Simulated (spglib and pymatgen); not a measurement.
Space group P4/nbm, origin choice 1 (No. 125); a = b = 6.150 Å, c = 15.559 Å, α = β = γ = 90.00°

| atom | site | symmetry | x | y | z |
|---|---|---|---|---|---|
| La | 4h | 2.mm | 0.0000 | 0.5000 | 0.2451 |
| Ga | 8m | ..m | 0.2501 | 0.2499 | 0.0869 |
| Ga | 8m | ..m | 0.1968 | 0.3032 | 0.4256 |
| Ga | 4g | 4.. | 0.0000 | 0.0000 | 0.3392 |
| Ga | 4g | 4.. | 0.0000 | 0.0000 | 0.1809 |
| Pd | 2c | -42m | 0.0000 | 0.5000 | 0.0000 |

Task: Decompose the zone-centre vibrations into irreducible representations and say which are IR or Raman active.

Result: Point group 4/mmm, 30 atoms in the primitive cell, 90 modes. Γ = 7A1g + 4A2g + 2B1g + 6B2g + 13Eg + 4A1u + 8A2u + 5B1u + 2B2u + 13Eu. Acoustic: A2u + Eu. IR active: 7A2u + 12Eu. Raman active: 7A1g + 2B1g + 6B2g + 13Eg. Silent: 4A2g + 4A1u + 5B1u + 2B2u. (Labels as in phonopy's character tables, standard setting.)

Task: Can this crystal be polar, piezoelectric or chiral, and how many independent tensor components has it?

Result: 
```
Quantity                                                                                Value
------------------------  -------------------------------------------------------------------
Point group                                                                             4/mmm
Centre of inversion                                                                       yes
Chiral (Sohncke) group                                                                     no
Spontaneous polarisation                                                            forbidden
Dielectric tensor                                       2 independent; non-zero ε11, ε22, ε33
Piezoelectric tensor                                                                 all zero
Elastic tensor            6 independent; non-zero C11, C12, C13, C22, C23, C33, C44, C55, C66
```

(Cartesian frame: a along x, b in the xy plane; Voigt indices.)

Coordinates from mp-638226 of the Materials Project (computed, not measured). (spglib and pymatgen; tolerance 0.01 Å.)
